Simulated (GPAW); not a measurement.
# Polarising 1T-SbTeCl monolayer with a field along the normal

The dipole of the cell at several fields, atoms fixed. What does the strongest field give, and what length does the slope stand for?

**Method.** GPAW 26.7.0, plane waves (400 eV), PAW setups, PBE, 9×9 mesh, a dipole layer in the vacuum; geometry relaxed without an applied field with GPAW. The cell's area is 15.21 Å², and e/ε0 = 180.95 V Å.

Results, with one row withheld:

| field (V/Å) | dipole (e Å) |
| --- | --- |
| −0.2 | 0.0145 |
| −0.1 | 0.0583 |
| −0.05 | 0.0801 |
| 0.05 | 0.1238 |
| 0.1 | 0.1456 |
| 0.2 | 0.1891 |
| 0.3 | ? |

**Question.** What is the dipole at 0.3 V/Å?

Worked answer. A line through the 6 points has the slope α = 0.437 e Å per V/Å and the intercept p₀ = 0.1019 e Å (r.m.s. residual 7.2e−05). At 0.3 V/Å it gives p = 0.1019 + 0.437 × 0.3 = 0.2329 e Å; the run gives 0.2326 e Å, so the response stays linear to 0.2 % of the induced part. Dividing by ε0 and the area: α/(ε0 A) = 0.437 × 180.95 / 15.21 = 5.19 Å, against 3.32 Å between the outer nuclei. For a gapped layer this length is t(1 − 1/ε), so it fixes ε only once a thickness t is chosen.

**Limits.** This is the electronic response alone; ions that move would add to it in polar layers. No run was spin-polarised, so magnetic states weren't tested. Spin-orbit coupling is left out, which matters for the heavier atoms here. Layers with unlike faces were relaxed with their cell in a fully periodic cell without the dipole layer, so their atoms felt a small spurious field.

Wall times in the study that this comes from, which may hold more runs than are used here (GPAW, PBE, SbTeCl, 3 atoms, k-mesh 9×9), all on 1 thread of Arm Neoverse V1, shared host:

| run | cutoff | runs | wall time |
| --- | --- | --- | --- |
| relaxation | 600 eV | 1 | 10 min |
| whole script | 400 eV | 8 | 26 to 89 s each |
